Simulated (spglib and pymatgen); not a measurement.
Space group P6/mmm (No. 191); a = b = 5.139 Å, c = 16.570 Å, α = β = 90.00°, γ = 120.00°

```json
[
 {"atom": "Pr", "site": "1b", "symmetry": "6/mmm", "x": "0.0000", "y": "0.0000", "z": "0.5000"},
 {"atom": "Pr", "site": "2e", "symmetry": "6mm", "x": "0.0000", "y": "0.0000", "z": "0.2953"},
 {"atom": "Pr", "site": "2e", "symmetry": "6mm", "x": "0.0000", "y": "0.0000", "z": "0.0935"},
 {"atom": "Co", "site": "6i", "symmetry": "2mm", "x": "0.5000", "y": "0.5000", "z": "0.4135"},
 {"atom": "Co", "site": "4h", "symmetry": "3m.", "x": "0.3333", "y": "0.6667", "z": "0.2942"},
 {"atom": "Co", "site": "6i", "symmetry": "2mm", "x": "0.5000", "y": "0.5000", "z": "0.1741"},
 {"atom": "Co", "site": "3f", "symmetry": "mmm", "x": "0.0000", "y": "0.5000", "z": "0.0000"},
 {"atom": "B", "site": "2d", "symmetry": "-6m2", "x": "0.3333", "y": "0.6667", "z": "0.5000"},
 {"atom": "B", "site": "4h", "symmetry": "3m.", "x": "0.3333", "y": "0.6667", "z": "0.0884"}
]
```

Primitive lattice vectors (Å):
```
 5.1387   0.0000   0.0000
-2.5694   4.4503   0.0000
 0.0000   0.0000  16.5702
```

Task: Compute the reciprocal basis b1, b2, b3 (a_i·b_j = 2π δ_ij).

Result: rows in 1/Å:
```
1.2227  0.7059  0.0000
0.0000  1.4119  0.0000
0.0000  0.0000  0.3792
```

Zone volume 0.6546 Å⁻³.

Task: How many irreducible k-points remain of a Γ-centred 8×8×2 mesh, with time reversal?

Result: 20 of 128.

The structure is the DFT-relaxed one (GGA, GGA+U or r2SCAN) of Materials Project entry mp-542034. (spglib and pymatgen; tolerance 0.01 Å.)
